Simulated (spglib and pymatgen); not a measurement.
Simulated powder pattern, Co Kα, λ = 1.79026 Å (kinematic, ideal powder, no thermal factors, no anomalous dispersion; the 14 strongest lines at most, above 1 %, up to 2θ = 90°):

| 2θ (°) | I/Imax (%) |
|---|---|
| 26.13 | 20 |
| 28.59 | 30 |
| 35.25 | 14 |
| 35.35 | 17 |
| 37.22 | 11 |
| 39.20 | 42 |
| 40.94 | 100 |
| 44.42 | 15 |
| 52.29 | 19 |
| 53.54 | 18 |
| 55.19 | 16 |
| 68.34 | 17 |
| 78.12 | 12 |
| 79.48 | 11 |

Q: Which structure gives this pattern?
A) NdSi3Os, I4mm (No. 107), a = b = 4.2427 Å, c = 9.9401 Å, α = β = γ = 90.00°
B) Nd(MnSi)2, I4/mmm (No. 139), a = b = 3.9595 Å, c = 10.6820 Å, α = β = γ = 90.00°
C) NdCoSi3, I4mm (No. 107), a = b = 4.1152 Å, c = 9.5749 Å, α = β = γ = 90.00°
D) NdMnSi2, Cmcm (No. 63), a = 4.0628 Å, b = 17.6908 Å, c = 3.9748 Å, α = β = γ = 90.00°

A: D, NdMnSi2, Cmcm (No. 63), a = 4.0628 Å, b = 17.6908 Å, c = 3.9748 Å, α = β = γ = 90.00°

Other candidates: NdSi3Os, DFT-relaxed, Materials Project mp-1068775; NdCoSi3, DFT-relaxed, Materials Project mp-1069204; Nd(MnSi)2, DFT-relaxed, Materials Project mp-3018.

Coordinates from mp-9527 of the Materials Project (computed, not measured). (spglib and pymatgen; tolerance 0.01 Å.)
